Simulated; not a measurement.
# Direct or indirect: GaAs (F-43m)

```cif
data_structure
_symmetry_space_group_name_H-M 'F-43m'
_symmetry_Int_Tables_number 216
_cell_length_a 5.6537
_cell_length_b 5.6537
_cell_length_c 5.6537
_cell_angle_alpha 90.000
_cell_angle_beta 90.000
_cell_angle_gamma 90.000
_cell_volume 180.72
loop_
_atom_site_label
_atom_site_type_symbol
_atom_site_symmetry_multiplicity
_atom_site_Wyckoff_symbol
_atom_site_fract_x
_atom_site_fract_y
_atom_site_fract_z
_atom_site_occupancy
As1 As 4 c 0.25000 0.25000 0.25000 1
Ga1 Ga 4 a 0.00000 0.00000 0.00000 1
```

Method: unnamed code (PAW set soft_1), PBE, independent particles, without spin-orbit coupling, line width 0.1 eV (Gaussian). The band structure gives a fundamental gap of 0.52 eV. The spectrum of vertical transitions near the edge:

```csv
E (eV),"Im ε, E ∥ xyz"
0.06,0.00
0.18,0.00
0.30,0.00
0.42,0.06
0.54,0.47
0.66,0.99
0.78,1.31
0.90,1.47
1.02,1.63
1.14,1.73
1.26,1.91
1.38,2.08
1.50,2.32
1.62,2.60
1.74,3.06
1.86,3.73
1.98,5.28
```

Task: Is the gap direct or indirect, and about where do vertical transitions set in?

Result: Direct: the band path has its least direct gap at the fundamental one, 0.52 eV, and the curves rise from there. Lines are broadened by 0.1 eV, which spreads the edge.

Measured cost of the runs behind these results (PBE, GaAs, 2 atoms, cutoff 420 eV), all on 4 threads of Arm Neoverse V2, shared host:

| run | k-mesh | dense mesh | wall time |
| --- | --- | --- | --- |
| SCF and bands | 7×7×7 | – | 1.4 s |
| SCF and optical response | 10×10×10 | 10×10×10 | 9 s |

[Logs are printed without paths, hosts, clocks, repeated set-up lines and the standing remarks that a program may print on its own settings, such as how far it seeks lower states.]
